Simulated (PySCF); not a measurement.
AlF, SMILES [F][Al] (connectivity only; charge and spin as stated), neutral, multiplicity 1. Heavy atoms are numbered as in [Al:1][F:2].

Coordinates come from a PBE0-D3(BJ)/def2-TZVPD optimisation.

Calculation: ωB97X/def2-TZVPD run with PySCF.

Mulliken values depend strongly on the basis, most of all with diffuse functions as here. ESP charges are fitted to the potential on shells at 1.4 to 2.0 van der Waals radii. Atomic charges (e), one atom of each kind:

```json
[
 {"atom": "Al1", "IAO": "0.59", "ESP fit": "0.22", "Mulliken": "0.26", "meta-Löwdin": "0.55"},
 {"atom": "F2", "IAO": "-0.59", "ESP fit": "-0.22", "Mulliken": "-0.26", "meta-Löwdin": "-0.55"}
]
```
